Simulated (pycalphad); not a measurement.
Source of the numbers: pycalphad with the COST 507 light-alloy database (1999); pressure 1 atm. The database dates from 1999; later assessments differ in places, in temperatures and in the compounds included. Phase fractions are per mole of atoms.

**Question.** Give the equilibrium state of Al-48.4Mg (at.%) at 127 °C.

**Answer.** ALMG_GAMMA, fraction 0.553, with 56.1 Mg at.%; ALMG_BETA, fraction 0.447, with 38.9 Mg at.%.

**Question.** Give the equilibrium state of Al-48.4Mg (at.%) at 377 °C.

**Answer.** ALMG_GAMMA, fraction 0.698, with 50.6 Mg at.%; ALMG_EPS, fraction 0.302, with 43.4 Mg at.%.

Database names, with the compositions (at.%) that they take in these runs: ALMG_GAMMA: Mg 49-57 Al 43-51; ALMG_BETA: Al 61 Mg 39; ALMG_EPS: Al 57 Mg 43.
